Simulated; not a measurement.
# Offsets and T(E) for CdS/MgS, part 2 of 4

Aim: the band alignment of CdS/MgS and what a thin layer of the second crystal passes. The lead is CdS zinc blende(001) and the layer set into it MgS zinc blende(001), on a common net of side 4.2 Å (+0.0 % and +4.2 % against typed lattice constants near PBE's). Layer spacings come from each crystal relaxed along the normal on that net, and the joins take bond lengths estimated from both crystals. The first steps treat the bulk crystals alone. r2SCAN has lattice constants of its own, so the true strain differs.

r2SCAN DFT, plane waves, PAW files (the session's first sound run).

So far. Step 3 (The bulk crystal and its band edges, strain -0.0001 …): The searched edges give 1.48 eV, as on the mesh.

## Step 4: Relaxing along the normal, strain 0.0421, crystal MgS zinc blende(001)

System of this step: MgS. It takes space group I-4m2 (No. 119, tetragonal). The conventional cell has a = 4.200 Å, b = 4.200 Å, c = 5.532 Å, α = 90.00°, β = 90.00°, γ = 90.00°. Mg has 4 S at 2.51 Å nearest. Nearest to S lie 4 Mg at 2.51 Å. Farther neighbours and most contacts between anions are not listed.

The crystal is held to the common net and relaxed along the normal.

File input.yaml:

```yaml
crystal:
  lattice:
    - [4.2, 0.0, 0.0]
    - [0.0, 4.2, 0.0]
    - [0.0, 0.0, 5.5322121266]
  atoms:
    - { symbol: Mg, position: [0.0, 0.0, 0.0] }
    - { symbol: S, position: [0.5, 0.0, 0.25] }
    - { symbol: Mg, position: [0.5, 0.5, 0.5] }
    - { symbol: S, position: [0.0, 0.5, 0.75] }
kpoints:
  mp_grid: { grid: [6, 6, 4] }
scf:
  occupations: { method: fixed }
  max_iter: 120
hamiltonian:
  xc: r2scan
output: {}
relax:
  f_tol: 0.01
  max_steps: 40
  cell: { fix: [a, b, angles] }
```

On the command line:

```sh
$ dft run input.yaml --threads 4 --pin off --max-ram 10240MiB --backend cpu --events-out ev --progress --plain --runs-dir out
```

Numbers of over 12 decimals in the logs are rounded to 6 here.

Log:

```text
[...]
Crystal: 4 atoms, lattice volume = 97.588 Å³
Basis set: ecut = 500 eV, 2493 PW (Γ), exchange–correlation on 128×128×180 points (64 copies of the dense FFT grid, shifted against one another)
Bands: 20, of which v1, the nominal top of the filled ones, is band 16 counted from 1 (15 counted from 0)
Symmetry: 16 space group operations
[...]
k-points: 30 of 144 (time reversal used)
[...]
SCF iter   1: F=—  HF=-5670.872301 eV  |F-HF|=—  |Δ(HF+E_count)|=         —  Δρ=5.95e-3  dr2=1.37e-2  dr2_τ=1.05e-2  ethr=1.77e-3  ⟨swp⟩=4.9  Hψ=2613  notcnv=0  defer=60
[...]
SCF iter   6: F=-5670.917065 eV  HF=-5670.917065 eV  |F-HF|=2.72e-8  |Δ(HF+E_count)|=   2.42e-7  Δρ=5.60e-6  dr2=3.06e-8  dr2_τ=1.53e-9  ethr=3.13e-10  ⟨swp⟩=3.0  Hψ=2460  notcnv=0
SCF 1 converged in 6 iterations: F = -5670.917065 eV  dr2 = 3.06e-8
[...]
relax step   1: F+E_penalty+E_count = -5670.91706521 eV  Δ(F+E_penalty+E_count) = +0.000e0 eV  max|allowed force component| = 2.949e-17 eV/Å  Δτ_max = 0.0000 Å  P = -3.874 GPa  Ω = 97.588 Å³  fix = [a, b, alpha, beta, gamma]  reactions: a -4.400, b -4.400 GPa  (6 SCF iters, dr2 threshold 1.00e-7 eV, accepted)
Crystal: 4 atoms, lattice volume = 94.389 Å³
Basis set: ecut = 500 eV, 2403 PW (Γ), exchange–correlation on 128×128×180 points (64 copies of the dense FFT grid, shifted against one another)
[...]
SCF iter   5: F=-5670.957254 eV  HF=-5670.957254 eV  |F-HF|=9.74e-8  |Δ(HF+E_count)|=   4.92e-6  Δρ=1.16e-5  dr2=8.99e-8  dr2_τ=4.21e-9  ethr=1.25e-9  ⟨swp⟩=3.0  Hψ=2460  notcnv=0
SCF 2 converged in 5 iterations: F = -5670.957254 eV  dr2 = 8.99e-8
relax step   2: F+E_penalty+E_count = -5670.95725420 eV  Δ(F+E_penalty+E_count) = -4.019e-2 eV  max|allowed force component| = 1.033e-16 eV/Å  Δτ_max = 0.0000 Å  P = -2.456 GPa  Ω = 94.389 Å³  energy of the carried Pulay correction = +4.479e-4 eV  fix = [a, b, alpha, beta, gamma]  reactions: a -3.107, b -3.107 GPa  (5 SCF iters, dr2 threshold 4.00e-7 eV, accepted)
Crystal: 4 atoms, lattice volume = 92.177 Å³
Basis set: ecut = 500 eV, 2347 PW (Γ), exchange–correlation on 128×128×180 points (64 copies of the dense FFT grid, shifted against one another)
[...]
SCF iter   5: F=-5670.965451 eV  HF=-5670.965451 eV  |F-HF|=5.46e-8  |Δ(HF+E_count)|=   2.56e-6  Δρ=8.74e-6  dr2=5.49e-8  dr2_τ=2.36e-9  ethr=1.25e-9  ⟨swp⟩=4.9  Hψ=2239  notcnv=0
SCF 3 converged in 5 iterations: F = -5670.965451 eV  dr2 = 5.49e-8
relax step   3: F+E_penalty+E_count = -5670.96545070 eV  Δ(F+E_penalty+E_count) = -8.197e-3 eV  max|allowed force component| = 2.689e-17 eV/Å  Δτ_max = 0.0000 Å  P = -1.362 GPa  Ω = 92.177 Å³  energy of the carried Pulay correction = +7.730e-4 eV  fix = [a, b, alpha, beta, gamma]  reactions: a -2.051, b -2.051 GPa  (5 SCF iters, dr2 threshold 4.00e-7 eV, accepted)
Basis set: ecut = 500 eV, 2347 PW (Γ), exchange–correlation on 128×128×160 points (64 copies of the dense FFT grid, shifted against one another)
[...]
SCF iter   5: F=-5670.964709 eV  HF=-5670.964709 eV  |F-HF|=2.73e-12  |Δ(HF+E_count)|=  1.23e-10  Δρ=4.29e-8  dr2=1.90e-12  dr2_τ=2.45e-13  ethr=1.00e-12  ⟨swp⟩=4.0  Hψ=1920  notcnv=0
SCF 4 converged in 5 iterations: F = -5670.964709 eV  dr2 = 1.90e-12
relax step   4: F+E_penalty+E_count = -5670.96470870 eV  Δ(F+E_penalty+E_count) = +7.420e-4 eV  max|allowed force component| = 2.602e-17 eV/Å  Δτ_max = 0.0000 Å  P = -1.363 GPa  Ω = 92.177 Å³  fix = [a, b, alpha, beta, gamma]  reactions: a -2.050, b -2.050 GPa  stress off target by 1.22e-2 GPa on what of the cell is left free  SCF on the basis re-selected at this cell (its energy is not comparable with the rows above)  (5 SCF iters)
[...]
SCF converged after 5 iterations
Free energy (F): -5670.964709 eV
[...]
Internal energy: -5670.964709 eV  (E = F + TS)
E sigma→0 (E₀):  -5670.964709 eV
Fermi energy:    2.924182 eV
[...]
--- Stress (GPa, compression-positive) ---
       -2.050134       0.000000      -0.000000
        0.000000      -2.050134      -0.000000
       -0.000000      -0.000000       0.012242
  P = ⅓ Tr σ = -1.3627 GPa (-13.627 kbar)
--- Relaxed structure (3 steps of the walk, 3 accepted, 1 SCFs on fresh bases) ---
[...]
cell:  # Å, volume = 92.1769 Å³
    - [4.2, 0.0, 0]
    - [0.0, 4.2, 0]
    - [0, 0, 5.225450]
  atoms:
    - { symbol: Mg, position: [0, 0, 0] }
    - { symbol: S, position: [0.5, 0, 0.250000] }
    - { symbol: Mg, position: [0.5, 0.5, 0.500000] }
    - { symbol: S, position: [0, 0.5, 0.750000] }
```

It took 8.6 s on 4 threads of Arm Neoverse V2, shared host; peak memory 0.51 GiB.

Relaxation path:

```csv
step,energy less that of the first step (eV),largest force component (eV/Å),pressure (GPa),volume (Å³)
1,0.0000,0.0000,-3.87,97.59
2,-0.0402,0.0000,-2.46,94.39
3,-0.0484,0.0000,-1.36,92.18
4*,-0.0476,0.0000,-1.36,92.18
```

Relaxation steps marked * repeat the geometry before them on a plane-wave basis chosen anew for their cell, so energy and pressure can jump there.

The run keeps the 16 symmetry operations that it works with, so distortions that break them were not tested.

```csv
"conventional cell, symmetrised",before,after,change
a (Å),4.200,4.200,+0.0 %
b (Å),4.200,4.200,+0.0 %
c (Å),5.532,5.225,-5.5 %
volume (Å³/atom),24.40,23.04,-5.5 %
```

The relaxed structure:

```cif
data_structure
_symmetry_space_group_name_H-M 'P 1'
_symmetry_Int_Tables_number 1
_cell_length_a 4.2000
_cell_length_b 4.2000
_cell_length_c 5.2255
_cell_angle_alpha 90.000
_cell_angle_beta 90.000
_cell_angle_gamma 90.000
_cell_volume 92.18
loop_
_atom_site_label
_atom_site_type_symbol
_atom_site_fract_x
_atom_site_fract_y
_atom_site_fract_z
_atom_site_occupancy
Mg1 Mg 0.00000 0.00000 0.00000 1
S2 S 0.50000 0.00000 0.25000 1
Mg3 Mg 0.50000 0.50000 0.50000 1
S4 S 0.00000 0.50000 0.75000 1
```

Numbers from this step:

* free energy: -5670.9647 eV
* Fermi energy: 2.924 eV
* pressure: -1.363 GPa

The cell shrank by 5.5 % in volume.

## Step 5: The bulk crystal and its band edges, strain 0.0421, crystal MgS zinc blende(001)

The band edges of the next crystal.

File input.yaml:

```yaml
crystal:
  lattice:
    - [4.2, 0.0, 0.0]
    - [0.0, 4.2, 0.0]
    - [0.0, 0.0, 5.2254502682]
  atoms:
    - { symbol: Mg, position: [0.0, 0.0, 0.0] }
    - { symbol: S, position: [0.5, 0.0, 0.25] }
    - { symbol: Mg, position: [0.5, 0.5, 0.5] }
    - { symbol: S, position: [0.0, 0.5, 0.75] }
kpoints:
  mp_grid: { grid: [6, 6, 6] }
  band_path: { path: [VBM, CBM], npoints: 24 }
scf:
  occupations: { method: fixed }
  max_iter: 120
hamiltonian:
  xc: r2scan
output:
  eigenvalues: true
checkpoint:
  write: MgS.run
  compress: false
  write_wavefunctions: false
```

Log:

```text
[...]
Crystal: 4 atoms, lattice volume = 92.177 Å³
Basis set: ecut = 500 eV, 2347 PW (Γ), exchange–correlation on 128×128×160 points (64 copies of the dense FFT grid, shifted against one another)
Bands: 20, of which v1, the nominal top of the filled ones, is band 16 counted from 1 (15 counted from 0)
Symmetry: 16 space group operations
[...]
k-points: 40 of 216 (time reversal used)
[...]
SCF iter   1: F=—  HF=-5670.912940 eV  |F-HF|=—  |Δ(HF+E_count)|=         —  Δρ=6.05e-3  dr2=1.29e-2  dr2_τ=1.26e-2  ethr=1.77e-3  ⟨swp⟩=4.8  Hψ=3538  notcnv=0  defer=79
[...]
SCF iter   6: F=-5670.964735 eV  HF=-5670.964735 eV  |F-HF|=2.02e-8  |Δ(HF+E_count)|=   2.26e-7  Δρ=5.30e-6  dr2=2.69e-8  dr2_τ=9.80e-10  ethr=3.13e-10  ⟨swp⟩=5.2  Hψ=3016  notcnv=0
SCF 1 converged in 6 iterations: F = -5670.964735 eV  dr2 = 2.69e-8
[...]
SCF converged after 6 iterations
Free energy (F): -5670.964735 eV
[...]
Internal energy: -5670.964735 eV  (E = F + TS)
E sigma→0 (E₀):  -5670.964735 eV
Fermi energy:    2.924205 eV
[...]
--- Band table (eV; the first three rows and the last of 40) ---
  k-point 0: bands = [... 12 lower, 1.3287, 2.6599, 2.6599, 2.9242, 6.7439, 6.9488, 8.3141, 11.3137]
  k-point 1: bands = [... 12 lower, 1.4034, 2.5516, 2.5516, 2.5591, 7.2456, 7.2553, 8.4553, 11.0262]
  k-point 2: bands = [... 12 lower, 1.6157, 1.8484, 2.2734, 2.2734, 8.0259, 8.2341, 8.8666, 10.2387]
  k-point 39: bands = [... 12 lower, 0.9183, 0.9183, 1.4288, 1.4288, 9.3377, 9.3377, 11.5703, 11.5703]
```

Elapsed: 8.4 s, on 4 threads; peak memory 0.48 GiB; 32 s of CPU time.

This step gave:

```yaml
gap_on_the_k_mesh: 3.820 eV
gap_on_path: 3.820 eV, by band count; negative where bands overlap
```

Levels at VBM (eV): -2.55, -1.60, -1.60, -0.26, -0.26, 0.00, 3.82, 4.02, 5.39.

The searched edges give 3.82 eV, as on the mesh.

## Step 6: Transmission through the layer, stack CdS 12 / MgS 2, barrier thickness 2.71 Å

This step: r2SCAN DFT, plane waves, PAW files; ballistic transmission by layer matching, the first crystal as both leads.

System of this step: CdS (12) / MgS (2). The cell holds 14 atoms: 6 Cd, 7 S and 1 Mg. Its edges and angles: a = 4.200 Å, b = 4.200 Å, c = 20.187 Å, α = 84.0°, β = 84.0°, γ = 90.0°. Regions: 0: CdS, 12 atoms (6 Cd and 6 S); 1: MgS, 2 atoms (1 Mg and 1 S). The structure's axis is c.

The layer is set into the first crystal, whose middle serves as both leads. T(E) is solved over a window about the lead's gap, at the wavevectors (0, 0).

File input.yaml:

```yaml
crystal:
  lattice:
    - [4.2, 0.0, 0.0]
    - [0.0, 4.2, 0.0]
    - [2.1, 2.1, 19.9673062446]
  atoms:
    - { symbol: Cd, position: [0.0, 0.0, 0.0] }
    - { symbol: S, position: [0.4637898032, -0.0362101968, 0.0724203936] }
    - { symbol: Cd, position: [0.4275796064, 0.4275796064, 0.1448407873] }
    - { symbol: S, position: [-0.1086305905, 0.3913694095, 0.2172611809] }
    - { symbol: Cd, position: [-0.1448407873, -0.1448407873, 0.2896815746] }
    - { symbol: S, position: [0.3189490159, -0.1810509841, 0.3621019682] }
    - { symbol: Cd, position: [0.2827388191, 0.2827388191, 0.4345223618] }
    - { symbol: S, position: [-0.2534713777, 0.2465286223, 0.5069427555] }
    - { symbol: Cd, position: [-0.2896815746, -0.2896815746, 0.5793631491] }
    - { symbol: S, position: [0.1741082286, -0.3258917714, 0.6517835427] }
    - { symbol: Cd, position: [0.1378980318, 0.1378980318, 0.7242039364] }
    - { symbol: S, position: [-0.398312165, 0.101687835, 0.79662433] }
    - { symbol: Mg, position: [-0.4321148739, -0.4321148739, 0.8642297478] }
    - { symbol: S, position: [0.0351725871, -0.4648274129, 0.9296548258] }
kpoints:
  mp_grid: { grid: [6, 6, 1] }
scf:
  occupations: { method: fixed }
  max_iter: 120
hamiltonian:
  xc: r2scan
output:
  eigenvalues: true
  transmission:
    leads: [[5, 7]]
    kpoints: [[0.0, 0.0]]
    e_range: [-1.5, 3.5]
    de: 0.06
  write_potential: true
  write_density: true
  volumetric_format: npy
```

Log:

```text
Warning: crystal.symmetry: narrowed to the stabiliser of the k-point mesh — unitary ops 4 → 1; excluded 3 operations that carry a point of the 6×6×1 mesh (shift [0, 0, 0]) off the mesh (the run samples exactly the mesh kpoints.mp_grid names, as under crystal.symmetry.detect: false, and its converged state has the mesh's symmetry, not the crystal's; ε∞, the Born charges and the force constants of a linear response (`dielectric:` by the response, `phonons.method: dfpt`) are averaged over those of the crystal's operations that the state keeps within a tolerance, where `mesh_tensors`, `unaveraged_element` or `gamma_mean_max_change_ev_ang2` stands beside them; [rest of the remark cut]
[...]
Crystal: 14 atoms, lattice volume = 352.223 Å³
Basis set: ecut = 500 eV, 8977 PW (Γ), exchange–correlation on 128×128×600 points (64 copies of the dense FFT grid, shifted against one another)
Bands: 104, of which v1, the nominal top of the filled ones, is band 86 counted from 1 (85 counted from 0)
Symmetry: 1 space group operations
k-points: 20 of 36 (time reversal used)
[...]
SCF iter   1: F=—  HF=-57889.036219 eV  |F-HF|=—  |Δ(HF+E_count)|=         —  Δρ=5.93e-3  dr2=7.04e-2  dr2_τ=1.01e-1  ethr=1.77e-3  ⟨swp⟩=5.0  Hψ=6292  notcnv=0  defer=296
[...]
SCF iter   7: F=-57889.129184 eV  HF=-57889.129184 eV  |F-HF|=5.78e-9  |Δ(HF+E_count)|=   4.32e-7  Δρ=2.89e-6  dr2=3.75e-8  dr2_τ=2.76e-9  ethr=5.81e-11  ⟨swp⟩=12.4  Hψ=9449  notcnv=0
SCF 1 converged in 7 iterations: F = -57889.129184 eV  dr2 = 3.75e-8
[...]
transmission: 4 of 27 steps passed
transmission: 8 of 27 steps passed
[...]
transmission: 27 of 27 steps passed
SCF converged after 7 iterations
Free energy (F): -57889.129184 eV
[...]
Internal energy: -57889.129184 eV  (E = F + TS)
E sigma→0 (E₀):  -57889.129184 eV
Fermi energy:    5.869843 eV
[...]
--- Band table (eV; the first three rows and the last of 20) ---
  k-point 0: bands = [... 82 lower, 5.4919, 5.8176, 5.8191, 5.8698, 7.5983, 8.7876, 9.0222, 9.7597, ... 14 higher]
  k-point 1: bands = [... 82 lower, 5.4782, 5.5815, 5.6560, 5.7441, 8.4578, 8.9947, 9.3041, 10.1345, ... 14 higher]
  k-point 2: bands = [... 82 lower, 5.2682, 5.3698, 5.3727, 5.5078, 9.3427, 9.4332, 9.6540, 9.8781, ... 14 higher]
  k-point 19: bands = [... 82 lower, 4.0754, 4.0897, 4.1227, 4.1836, 9.7772, 9.9993, 10.1018, 10.6612, ... 14 higher]
--- Transmission ---
  basis      : 185 plane waves across, 27 finite elements along
  points     : 1, as listed
  energies   : 84 from -1.500000 to 3.480000 eV about the Fermi level, 0.060000 eV apart; the leads are filled to 0.864205 eV, and channels, transmission and decay are at 0.840000 eV
  crystal 0  : S1Cd1, at the sites [5, 7], period 2.8921 Å, over 17.35 Å; its Hamiltonian steps by up to 1.6 meV
    offset         : up to 0.0000 Å between an atom of the period and one for which it stands
    channels       : 0.000000e0 a spin
    conductance    : none, the energies end too early or step too widely for 300 K: set another output.transmission.e_range or a lower de, or, where they end at an eighth of basis.ecutwfc, a higher one
    slowest decay  : 0.1228 /Å at (0.0000, 0.0000)
  junction   : crystal 0 to crystal 0, 10.10 to 27.17 Å
    transmission   : 0.000000e0 a spin
[...]
```

Elapsed: 42 s, on 4 threads; peak memory 2 GiB.

A gap read on the k-mesh alone can miss the band edges.

Numbers from this step:

- free energy: -57889.1292 eV
- Fermi energy: 5.870 eV
- gap on the k-mesh: 1.728 eV
- potential step in the lower lead: 1.6 meV
- slowest decay in the lead, at its filling level: 0.1228 Å⁻¹

One spin. Transmission, mean over the listed wavevectors against energy, zero at the highest filled level on the SCF mesh:

```csv
energy (eV),"transmission, mean over the listed wavevectors"
-1.50,1.69
-1.38,1.71
-1.26,1.70
-1.08,1.67
-0.96,1.64
-0.84,1.61
-0.72,1.57
-0.54,1.48
-0.42,1.39
-0.30,1.28
-0.18,1.10
0.00,0.593
0.12,0
0.24,0
0.36,0
0.54,0
0.66,0
0.78,0
0.90,0
1.08,0
1.20,0
1.32,0
1.44,0
1.62,0.209
1.74,0.471
1.86,0.588
1.98,0.655
2.16,0.716
2.28,0.744
2.40,0.766
2.52,0.783
2.70,0.804
2.82,0.815
2.94,0.825
3.06,0.833
3.24,0.842
3.36,0.846
3.48,0.846
```

Lower lead, k parallel (0, 0); values up to 1.5 1/Å, a degenerate pair printed once or twice; energies at which all values exceed this have no row. The Im kz of the slowest decaying states by energy, zero at the highest filled level on the SCF mesh:

```csv
energy (eV),decay 1 (Å⁻¹),decay 2 (Å⁻¹),decay 3 (Å⁻¹),decay 4 (Å⁻¹)
-1.380,1.13,1.42,1.42,-
-1.200,1.13,1.41,1.41,-
-1.020,1.12,1.40,1.40,-
-0.780,1.11,1.39,1.39,-
-0.600,1.10,1.38,-,-
-0.420,1.09,1.36,1.36,-
-0.180,1.07,1.35,-,-
0.000,1.05,1.34,1.34,-
0.180,0.0583,0.181,0.181,1.03
0.420,0.103,0.277,0.277,1.00
0.600,0.117,0.325,0.325,0.981
0.780,0.123,0.364,0.364,0.898
1.020,0.118,0.405,0.405,0.840
1.200,0.106,0.431,0.431,0.804
1.380,0.0819,0.452,0.452,0.769
1.620,0.476,0.476,0.726,0.935
1.800,0.492,0.492,0.693,0.909
1.980,0.505,0.505,0.661,0.883
2.220,0.519,0.519,0.618,0.845
2.400,0.528,0.528,0.584,0.815
2.580,0.535,0.535,0.548,0.784
2.820,0.497,0.543,0.741,1.15
3.000,0.455,0.546,0.546,0.707
3.180,0.409,0.549,0.549,0.672
3.420,0.335,0.551,0.622,1.10
```

Lower lead, k parallel (0, 0). Table of Re kz of states that move upwards by energy, zero at the highest filled level on the SCF mesh:

```csv
energy (eV),channel 1 (Å⁻¹),channel 2 (Å⁻¹),channel 3 (Å⁻¹)
-1.50,-0.761,-0.761,-0.405
-1.38,-0.704,-0.704,-0.380
-1.26,-0.652,-0.652,-0.354
-1.08,-0.580,-0.580,-0.317
-0.96,-0.534,-0.534,-0.292
-0.84,-0.489,-0.489,-0.267
-0.72,-0.444,-0.444,-0.241
-0.54,-0.375,-0.375,-0.203
-0.42,-0.326,-0.326,-0.176
-0.30,-0.273,-0.273,-0.149
-0.18,-0.212,-0.212,-0.120
0.00,-0.0663,-0.0645,-0.0644
0.12,-,-,-
0.24,-,-,-
0.36,-,-,-
0.54,-,-,-
0.66,-,-,-
0.78,-,-,-
0.90,-,-,-
1.08,-,-,-
1.20,-,-,-
1.32,-,-,-
1.44,-,-,-
1.62,0.0423,-,-
1.74,0.0843,-,-
1.86,0.115,-,-
1.98,0.141,-,-
2.16,0.177,-,-
2.28,0.200,-,-
2.40,0.222,-,-
2.52,0.244,-,-
2.70,0.276,-,-
2.82,0.297,-,-
2.94,0.319,-,-
3.06,0.340,-,-
3.24,0.373,-,-
3.36,0.396,-,-
3.48,0.419,-,-
```

At the listed wavevectors the lead's channels close after +0.06 eV and open again at +1.62 eV (grid energies). Its valence band reaches above the zero since the cell's top filled level lies under the lead's edge, as confinement in a finite cell can make it. At +1.82 eV, 0.2 eV over the upper of these grid energies, the mean transmission is 0.56, and at -0.14 eV it is 1.0. In the worse lead the potential repeats within 1.6 meV, which the program lets pass.

[end of part 2 of 4]

[Logs are printed without paths, hosts, clocks, repeated set-up lines and the standing remarks that a program may print on its own settings, such as how far it seeks lower states.]

[Hosts, paths, dates, database ids (printed as entryN), source tags and the programs' standing remarks are cut or masked in the printed files.]
